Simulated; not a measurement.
Spectroscopic constants of CoH, multiplicity 3 (the spin of the measured ground state). No spin–orbit coupling. Co is treated without relativity.

The constants come from a fifth-degree fit in 1/R (seven points, main isotopes). In def2 and cc sets the state is the lowest found near the PBE0 minimum, followed along R.

Programs: an electronic-structure code with Gaussian orbitals. Values without a source in brackets are computed.

Energies at SVWN5/def2-TZVPP:

```json
[
 {"R (Å)": "1.417165", "E (hartree)": "-1380.74931191"},
 {"R (Å)": "1.455261", "E (hartree)": "-1380.75026944"},
 {"R (Å)": "1.490309", "E (hartree)": "-1380.75044356"},
 {"R (Å)": "1.529928", "E (hartree)": "-1380.74995192"},
 {"R (Å)": "1.569548", "E (hartree)": "-1380.74884617"},
 {"R (Å)": "1.615263", "E (hartree)": "-1380.74694160"},
 {"R (Å)": "1.668597", "E (hartree)": "-1380.74403703"}
]
```

**Question.** With a reduced mass of 0.9909 u, find the minimum, the force constant and the constants.

**Answer.** A fifth-degree polynomial in 1/R puts the minimum at r_e = 1.4826 Å with force constant 211 N/m. Then ω_e = (1/2πc)√(k/μ) = 1902 cm⁻¹ and B_e = h/(8π²cμr_e²) = 7.740 cm⁻¹; the cubic and quartic terms give α_e = 0.23 and ω_e x_e = 32 cm⁻¹.
